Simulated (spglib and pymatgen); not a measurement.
Film: LaHg, Pm-3m (No. 221), a = b = c = 3.8979 Å, α = β = γ = 90.00°.

Substrate: Si, Fd-3m, origin choice 1 (No. 227), a = b = c = 5.4437 Å, α = β = γ = 90.00°; face (111).

Q: Find a small coincidence cell for low-index faces of LaHg on Si (111), and its misfit.

A: Several could match; the one computed here: lattice matching after Zur and McGill, cells up to 250 Å², about 3 % in length and 1 % in angle, strain as put on the film; geometry alone, chemistry at the interface ignored.

```tsv
film face	film meshes	substrate meshes	area (Å²)	side 1 (Å)	side 2 (Å)	angle (°)	strain 1 (%)	strain 2 (%)
(001)	5	6	77.0	3.85	20.00	90.0	-1.2	+2.6
(110)	6	10	128.3	3.85	33.34	90.0	-1.2	+0.8
(111)	9	19	243.8	16.78	16.78	60.0	+1.5	+1.5
(211)	5	14	179.6	6.67	26.94	90.0	-1.2	-2.2
```

Si: Coordinates from mp-149 of the Materials Project (computed, not measured).

Structure: Materials Project mp-734, relaxed with DFT. By spglib and pymatgen, symprec 0.01 Å.
